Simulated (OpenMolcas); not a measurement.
Spin-orbit levels of [CeCl6]3-

[CeCl6]3-, a model complex in vacuum: octahedral, Ce–Cl 2.74 Å; shape imposed, not necessarily the one it adopts.

```xyz
7

Ce     0.0000     0.0000     0.0000
Cl     2.7370     0.0000     0.0000
Cl    -2.7370     0.0000     0.0000
Cl     0.0000     2.7370     0.0000
Cl     0.0000    -2.7370     0.0000
Cl     0.0000     0.0000     2.7370
Cl     0.0000     0.0000    -2.7370
```

Levels from SA-CASSCF(1,7) on the 4f orbitals, ANO-RCC-VDZP on Ce and ANO-RCC-VDZ on Cl, scalar-relativistic DKH2, RICD integrals (OpenMolcas 26.06), with spin-orbit coupling by RASSI and atomic mean-field integrals over 14 states.

```json
[
 {"E (cm⁻¹)": "0.0", "states": "2", "J": "5/2", "spin-free parts": "2F 100 %"},
 {"E (cm⁻¹)": "487", "states": "4", "J": "5/2", "spin-free parts": "2F 100 %"},
 {"E (cm⁻¹)": "2340", "states": "2", "J": "7/2", "spin-free parts": "2F 100 %"},
 {"E (cm⁻¹)": "2750", "states": "4", "J": "7/2", "spin-free parts": "2F 100 %"},
 {"E (cm⁻¹)": "3100", "states": "2", "J": "7/2", "spin-free parts": "2F 100 %"}
]
```

Ligand-to-metal charge-transfer configurations lie outside the minimal active space. The geometry is a model, so the numbers describe that model and not a measured compound. CASSCF on this space leaves out dynamic correlation. Anions stand alone here, with no counter-ions or solvent.
